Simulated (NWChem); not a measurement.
Molecule: C3H6OSi; SMILES C1=C[SiH2]CO1

```xyz
11

C      0.7915     1.2111     0.0000
C      1.3464    -0.0176     0.0000
Si    -0.0334    -1.2451     0.0000
C     -1.3016     0.1988     0.0000
O     -0.5333     1.4113     0.0000
H      1.3392     2.1601     0.0000
H      2.4300    -0.1343     0.0000
H     -0.1469    -2.1268     1.2043
H     -0.1469    -2.1268    -1.2043
H     -1.9532     0.2127     0.8882
H     -1.9532     0.2127    -0.8882
```
Atoms are numbered in this order, from 1.

All runs: NWChem. Coordinates come from a PBE0/def2-SVP optimisation. Level: B3LYP/def2-SVP with SMD (1 M gas to 1 M solution), gas-phase geometry. Reactions with the solvent are ignored.

For solvent diethyl ether:

| Property | Result |
|---|---|
| solvation free energy (kcal/mol) | -2.6 |
| cavity-dispersion-structure term (kcal/mol) | -0.7 |

Task: Estimate the same quantities for solvent water.

Result: 
- solvation free energy (kcal/mol) = 0.8
- cavity-dispersion-structure term (kcal/mol) = 4.2
